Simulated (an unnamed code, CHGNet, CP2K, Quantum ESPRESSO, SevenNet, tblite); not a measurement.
**Random rutile alloy of IrO2 and SiO2 (96 atoms) under volume change, by several methods**

How stiff is random rutile alloy of IrO2 and SiO2 (96 atoms) under an even change of volume, and do other programs and learned potentials give the same pressure and slope as plane waves?

The results are calculated values.

### Step 1. The structure

The cell holds 96 atoms (16 Si, 64 O and 16 Ir), with edges of 8.68, 8.68 and 11.64 Å. Recipe: rutile IrO2, 2 x 2 x 4 conventional cells, 16 of 32 Ir sites given to Si at random (x = 0.500), lattice by Vegard's rule (cell 4.338, 4.338, 2.909, 90, 90, 90); every coordinate displaced by a Gaussian of 0.07 Å. Then the atoms were relaxed with SevenNet 0 in the fixed cell.

Bonds by pair of elements; cutoffs follow the first minimum of g(r), held within bounds set by covalent radii, and pairs that aren't listed don't count as bonded:

```
pair A-B  cutoff (Å)  bonds  mean length (Å)  spread (Å)  shortest (Å)  B about A  A about B
    O-Ir        2.43     96             1.97       0.035          1.88        1.5          6
    O-Si        2.16     96             1.80       0.052          1.70        1.5          6
```

### Step 2. The reference input

Quantum ESPRESSO 7.5: Kohn-Sham DFT, PBE, SSSP efficiency 1.3.0 pseudopotentials, plane waves. Its input, pw.in, for the unchanged cell:

```
&control
  calculation = 'scf'
  pseudo_dir = './pseudo'
  outdir = './tmp'
  disk_io = 'none'
  tprnfor = .true.
  tstress = .true.
/
&system
  ibrav = 0
  nat = 96
  ntyp = 3
  ecutwfc = 60
  ecutrho = 480
  nosym = .true.
  occupations = 'smearing'
  smearing = 'fd'
  degauss = 0.003675
/
&electrons
  conv_thr = 4.8e-07
  electron_maxstep = 100
  mixing_beta = 0.2
  mixing_mode = 'local-TF'
  diagonalization = 'david'
/
ATOMIC_SPECIES
Si 28.085 Si.upf
O 15.999 O.upf
Ir 192.217 Ir.upf
CELL_PARAMETERS angstrom
8.67700 0.00000 0.00000
0.00000 8.67700 0.00000
0.00000 0.00000 11.63800
ATOMIC_POSITIONS crystal
Si 0.00499 0.99179 0.99380
Si 0.25583 0.23359 0.11854
O 0.15070 0.14233 0.00892
O 0.34465 0.33505 0.01002
[... 90 atom lines left out ...]
O 0.58775 0.90131 0.88486
O 0.90911 0.59454 0.89949
K_POINTS gamma
```

```console
$ OMP_NUM_THREADS=1 mpirun -np 2 pw.x -in pw.in > output.txt
```

Wall time 7.7 min (2 MPI ranks of Arm Neoverse V2, shared host); peak memory 3.2 GiB.

It converged with an r.m.s. force component of 0.62 eV/Å and a pressure of 12 GPa.

### Step 3. The levels

Every level solves the same cells as single points. CPU time is summed over a level's finished runs, on a host shared with the other runs, so it is rough; the force column is the median over cells of the r.m.s. difference of force components from the reference.

```
                level                      basis or training data  k-points  runs finished  CPU time  peak memory (GiB)  force difference (meV/Å)
              QE, PBE     plane waves, SSSP efficiency, 60/480 Ry         Γ         3 of 3    45 min                3.3                 reference
CP2K double zeta, PBE  DZVP-MOLOPT-SR, GTH-PBE potentials, 600 Ry         Γ         3 of 3         -                  -                        79
      tblite GFN1-xTB  tight binding with its own dispersion term         Γ         3 of 3         -                  -                       554
        CHGNet r2SCAN           trained on r2SCAN plane-wave data         -         3 of 3         -                  -                       427
           SevenNet 0          trained on PBE(+U) plane-wave data         -         3 of 3         -                  -                       617
```

The reference's own r.m.s. force component runs from 492 to 777 meV/Å over these cells. SevenNet 0 relaxed the atoms, so in the cells that it relaxed its own forces are small, and its entry isn't an independent test there.

### Step 4. Pressure against volume

The cell is scaled evenly, and at each volume SevenNet 0 relaxes the atoms again before the single points. The unchanged volume is 9.127 Å³ an atom. Pressures in GPa:

```
                level   -3 %      0   +3 %
              QE, PBE  21.71  11.57   3.11
CP2K double zeta, PBE  21.00  11.02   2.69
      tblite GFN1-xTB  29.70  20.25  12.36
        CHGNet r2SCAN  15.64   5.98  -2.16
           SevenNet 0  27.33  16.73   7.43
```

Energy less that of the unchanged cell at the same level, in meV an atom:

```
                level   -3 %    +3 %
              QE, PBE  51.05  -23.71
CP2K double zeta, PBE  50.46  -22.19
      tblite GFN1-xTB  49.80  -27.21
        CHGNet r2SCAN  26.38   -6.09
           SevenNet 0  37.03  -20.64
```

### Step 5. Moduli

From the three volumes nearest the unchanged one: B from the slope of pressure against ln V and from the curvature of the energy, the pressure that the slope of the energy implies, and the volume change at which the printed pressure crosses zero (a dash if it doesn't within the range).

```
                level  B from pressures (GPa)  B from energies (GPa)  printed pressure (GPa)  pressure from energies (GPa)  zero pressure at (%)
              QE, PBE                   309.9                  533.3                   11.57                         21.87                     -
CP2K double zeta, PBE                   305.3                  551.4                   11.02                         21.25                     -
      tblite GFN1-xTB                   289.0                  440.7                   20.25                         22.53                     -
        CHGNet r2SCAN                   296.7                  395.8                    5.98                          9.50                  +2.2
           SevenNet 0                   331.6                  319.6                   16.73                         16.87                     -
```

As a check by hand on the reference: from -3 to +3 % the pressure falls by 18.59 GPa while ln V grows by 0.0600, a ratio of 309.8 GPa.

### Step 6. What came out

The plane-wave reference (PBE) gives a bulk modulus of 309.9 GPa from its pressures, at a volume where its pressure is 11.57 GPa, and the pressure stays positive over the whole range. Other programs at PBE: CP2K double zeta, PBE 305.3 GPa (-1 %); its pressure lies -0.54 GPa from the reference's. Learned potentials: CHGNet r2SCAN 296.7 GPa (-4 %) and SevenNet 0 331.6 GPa (+7 %); their pressures lie -5.58 to +5.16 GPa from the reference's.

Tight binding: tblite GFN1-xTB 289.0 GPa (-7 %); its pressure lies +8.69 GPa from the reference's. The moduli are read at one volume but at unlike pressures, and a cell under tension is as a rule softer than one under compression. All slopes lie within 7 % of the reference's, while the pressures at one volume spread over 14.3 GPa, so the levels would settle at unlike volumes. Moduli from the energies run from 320 to 551 GPa and part from those from pressures by as much as +81 % (CP2K double zeta, PBE); they rest on small differences of energy, and for levels other than SevenNet 0 they hold the work of leftover forces. Printed pressure and the slope of the energy part noticeably for QE, PBE and CP2K double zeta, PBE; the atoms move along a path that isn't these levels' own, so their forces do work along it, and an error in the stress can't be told from that.

Caveats: The atoms follow SevenNet 0, not each level's own minimum, so these moduli only approach relaxed ones and hang on that choice. Three points at finite strain give rough moduli, at the given volume rather than at zero pressure. Pressures at a fixed plane-wave cutoff or in a small atom-centred basis hold some basis error. The reference has no spin polarisation, so moments on Ir can't form in it, and no Hubbard term. The reference samples only Γ, in a cell whose shortest periodic width is 9 Å. Spin–orbit coupling is left out, which matters for the levels of the heavy elements. The reference isn't exact: its cutoffs and mesh weren't converged further here. The learned potentials mimic data converged in k, so the sampling error of the reference's coarse mesh counts against them here, while programs on the same mesh share it. Where levels are smeared, the DFT runs use Fermi–Dirac occupations at 580 K (0.05 eV), and energies are free energies.

[Logs are printed without paths, hosts, clocks, repeated set-up lines and the standing remarks that a program may print on its own settings, such as how far it seeks lower states.]

[Hosts, paths, dates, database ids (printed as entryN), source tags and the programs' standing remarks are cut or masked in the printed files.]
